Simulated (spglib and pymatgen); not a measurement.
```cif
data_Br12Fe4K4
_chemical_formula_sum 'K4 Fe4 Br12'
_space_group_name_H-M_alt 'Pnma'
_space_group_IT_number 62
_space_group_name_Hall '-P 2ac 2n'
_cell_length_a 9.52606
_cell_length_b 4.06626
_cell_length_c 15.07700
_cell_angle_alpha 90.000
_cell_angle_beta 90.000
_cell_angle_gamma 90.000
loop_
_space_group_symop_operation_xyz
  'x, y, z'
  '-x, -y, -z'
  '-x+1/2, -y, z+1/2'
  'x+1/2, y, -z+1/2'
  'x+1/2, -y+1/2, -z+1/2'
  '-x+1/2, y+1/2, z+1/2'
  '-x, y+1/2, -z'
  'x, -y+1/2, z'
loop_
_atom_site_label
_atom_site_type_symbol
_atom_site_symmetry_multiplicity
_atom_site_Wyckoff_symbol
_atom_site_fract_x
_atom_site_fract_y
_atom_site_fract_z
_atom_site_occupancy
K1 K 4 c 0.04877 0.75000 0.32515 1
Fe1 Fe 4 c 0.16182 0.25000 0.04989 1
Br1 Br 4 c 0.26381 0.25000 0.20362 1
Br2 Br 4 c 0.18071 0.25000 0.49297 1
Br3 Br 4 c 0.01912 0.25000 0.90270 1
```

**Question.** Do the factor-group analysis of the Γ-point phonons.

**Answer.** Point group mmm, 20 atoms in the primitive cell, 60 modes. Γ = 10Ag + 5B1g + 10B2g + 5B3g + 5Au + 10B1u + 5B2u + 10B3u. Acoustic: B1u + B2u + B3u. IR active: 9B1u + 4B2u + 9B3u. Raman active: 10Ag + 5B1g + 10B2g + 5B3g. Silent: 5Au. (Labels as in phonopy's character tables, standard setting.)

Coordinates from mp-23348 of the Materials Project (computed, not measured). (spglib and pymatgen; tolerance 0.01 Å.)
